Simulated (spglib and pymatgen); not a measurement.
**Sr2Mg structure problem**

Data:

```xyz
6
Lattice="7.3998 -2.9661 0.0000 7.3998 2.9661 0.0000 0.0000 0.0000 5.9261" Properties=species:S:1:pos:R:3 pbc="T T T"
Sr     9.4872    -1.5003     1.4815
Sr     5.3125     1.5003     4.4445
Sr     9.4872     1.5003     4.4445
Sr     5.3125    -1.5003     1.4815
Mg     7.3998     1.4323     1.4815
Mg     7.3998    -1.4323     4.4445
```

Find the space group, the conventional cell and the occupied Wyckoff positions.

Orthorhombic, point group mmm, Pearson symbol oS12; the primitive cell holds 6 atoms. Sites, in one of the equivalent choices of origin:

Space group Cmcm (No. 63); a = 14.800 Å, b = 5.932 Å, c = 5.926 Å, α = β = γ = 90.00°

```tsv
atom	site	symmetry	x	y	z
Sr	8g	..m	0.3590	0.2529	0.2500
Mg	4c	m2m	0.0000	0.2586	0.2500
```

Structure: Materials Project mp-1094281, relaxed with DFT. Analysis: spglib and pymatgen, 0.01 Å.
